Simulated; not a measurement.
Potential energy curve for NH, triplet.

Levels of theory: NEVPT4(SD) = FIC NEVPT4(SD) on CASSCF(6,5)/cc-pVTZ, frozen core; CASSCF(6,5)/cc-pVTZ; FCI = full CI/cc-pVTZ, frozen core.

Energies relative to the lowest point of each curve near equilibrium, in mEh:

```csv
R / Å,NEVPT4(SD),"CASSCF(6,5)"
0.84,43.2,44.7
0.90,18.2,19.4
0.92,12.7,13.8
1.00,1.2,1.6
1.04,0.0,0.0
1.10,2.2,1.5
1.20,12.4,10.4
1.73,87.4,75.2
1.88,101.0,85.8
2.09,112.9,94.6
3.14,124.6,102.2
4.19,125.0,102.4
```

Question: Estimate the FCI values at these points.

Answer: 0.84: 43.2; 0.90: 18.2; 0.92: 12.7; 1.00: 1.2; 1.04: 0.0; 1.10: 2.2; 1.20: 12.4; 1.73: 87.7; 1.88: 101.4; 2.09: 113.7; 3.14: 125.9; 4.19: 126.4 (mEh).
